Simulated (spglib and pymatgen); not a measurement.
Film: CeAlAu, Pnma (No. 62), a = 7.5741 Å, b = 4.5935 Å, c = 7.7248 Å, α = β = γ = 90.00°.

Substrate: AlN, P6₃mc (No. 186), a = b = 3.1286 Å, c = 5.0170 Å, α = β = 90.00°, γ = 120.00°; face (100).

Q: Find a small coincidence cell for low-index faces of CeAlAu on AlN (100), and its misfit.

A: One answer among several that fit: lattice matching after Zur and McGill, cells up to 250 Å², about 3 % in length and 1 % in angle, strain as put on the film; geometry alone, chemistry at the interface ignored.

```tsv
film face	film meshes	substrate meshes	area (Å²)	side 1 (Å)	side 2 (Å)	angle (°)	strain 1 (%)	strain 2 (%)
(100)	4	9	141.3	9.39	15.05	90.0	+2.2	-2.6
(010)	4	15	235.4	15.05	15.64	90.0	-0.6	+1.3
(001)	4	9	141.3	9.39	15.05	90.0	+2.2	-0.6
(110)	none	–	–	–	–	–	–	–
```

AlN: Coordinates from mp-661 of the Materials Project (computed, not measured).

The structure is the DFT-relaxed one (GGA, GGA+U or r2SCAN) of Materials Project entry mp-1102423. (spglib and pymatgen; tolerance 0.01 Å.)
